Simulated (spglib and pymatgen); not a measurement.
## AgSbO$_{3}$: one structure

A powder of AgSbO₃ is cubic.

Simulated powder pattern, Cu Kα, λ = 1.54184 Å (kinematic, ideal powder, no thermal factors, no anomalous dispersion; the 18 strongest lines at most, above 1 %, up to 2θ = 90°):

```tsv
2θ (°)	I/Imax (%)
14.92	2.8
30.11	100
34.91	35
50.20	42
59.65	41
62.60	11
73.72	6.1
81.64	16
84.24	15
```

Task: What lattice and cell parameters give these lines?

Result: With 1/d² = (h² + k² + l²)/a², the values of sin²θ stand in the ratios 3 : 12 : 16 : 32 : 44 : 48 : 64 : 76 : 80. Centring F, a = b = c = 10.281 Å, α = β = γ = 90.00°. Lines: 14.92° (111), 30.11° (222), 34.91° (400), 50.20° (440), 59.65° (622), 62.60° (444), 73.72° (800), 81.64° (662), 84.24° (840). The structure behind the pattern has space group Fd-3m, origin choice 1 (No. 227); the lines alone need not fix it.

Coordinates from mp-540872 of the Materials Project (computed, not measured). Worked out with spglib and pymatgen to 0.01 Å.
